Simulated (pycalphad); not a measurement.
Source of the numbers: pycalphad with the COST 507 light-alloy database (1999); pressure 1 atm. The data set is of 1999 and partly superseded. Amounts are mole fractions of atoms.

Q: Give the equilibrium state of Ti-52.68Mn (wt.%) at 1390 K.

A: BETA_TIMN, fraction 0.903, with 54.9 Mn wt.%; bcc, fraction 0.097, with 31.1 Mn wt.%.

Q: Give the equilibrium state of Ti-52.68Mn (wt.%) at 910 K.

A: ALPHA_TIMN, fraction 0.976, with 53.4 Mn wt.%; bcc, fraction 0.024, with 21.1 Mn wt.%.

Database names, with the compositions (at.%) that they take in these runs: BETA_TIMN: Mn 52 Ti 48; ALPHA_TIMN: Ti 50 Mn 50.
